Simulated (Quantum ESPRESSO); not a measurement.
# Quadrupole interaction in RbCl (changed cell)

```
CELL_PARAMETERS angstrom
      3.95565     0.00000     0.00000
      0.00000     3.95565     0.00000
      0.00000     0.00000     3.89661
ATOMIC_POSITIONS crystal
  Rb 0.00000 0.00000 0.00000
  Cl 0.50000 0.50000 0.50000
```
The cell was made here from a computed Materials Project entry: strained by -1 % along the cube axis and by +0.5 % across it, atoms relaxed (PBE without dispersion, pw.x of a modified build of Quantum ESPRESSO, symmetry kept). The parent is RbCl in Pm-3m; whether this form has been observed was not checked. Stability against distortions was not tested.

Principal values are ordered |Vxx| ≤ |Vyy| ≤ |Vzz|, η = (Vxx − Vyy)/Vzz, and C_Q = eQVzz/h is given by its size. Cores are frozen. Against all-electron runs on small test molecules, this scheme's |Vzz| missed by −3 to −9 % on Cl. Rb had no test against all-electron runs.

Quadrupole moments taken as inputs (sizes, barn, from the tables of PySCF and pymatgen): ⁸⁵Rb 0.276, ³⁵Cl 0.0817.

Question: What do the calculations give at each independent site (field gradients by a PBE PAW density (pw.x of Quantum ESPRESSO, JTH datasets) with the all-electron reconstruction of Petrilli and co-workers, 25 Ha, k-mesh 6×6×6 through Γ)?

Answer: 
```csv
site,site symmetry,Vzz (10²¹ V/m²),η_Q,∣C_Q∣ (MHz)
Rb (atom 1),4/mmm,0.42,0.00,2.83 (⁸⁵Rb)
Cl (atom 2),4/mmm,-0.31,0.00,0.61 (³⁵Cl)
```
